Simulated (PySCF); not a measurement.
A run for PySCF: R-M06-2X/6-31G* on C2H6O2Si (SMILES O=C[SiH2]CO).

```python
from pyscf import gto, scf, dft, mp
from pyscf.data.elements import chemcore

mol = gto.M(
    atom='''
    O     1.01295364   -1.82448131   -0.28674568
    C     1.52543647   -0.72317064   -0.29436723
    Si    0.47474842    0.86958876    0.00528031
    C    -1.32312012    0.28690467   -0.00078096
    O    -1.48405287   -0.81294027    0.89843587
    H     2.62142871   -0.65032502   -0.47926090
    H     0.80290144    1.83827661   -1.07186956
    H     0.89610698    1.42925267    1.31107774
    H    -1.99172483    1.07900654    0.34105068
    H    -1.63960490    0.02746892   -1.01952004
    H    -0.89507293   -1.51958093    0.59669977
    ''',
    basis='6-31g*',
    cart=True,
    charge=0, spin=0, verbose=3, max_memory=1800)
mf = dft.RKS(mol, xc='m062x')
mf.conv_tol = 1e-8
mf.max_cycle = 100
mf.kernel()
if not mf.converged:
    mf = mf.newton().run(mf.mo_coeff, mf.mo_occ)
```

It printed:

```
converged SCF energy = -519.570661640491
```

Self-consistency was reached.

Cost: around 14 core-seconds (rough).
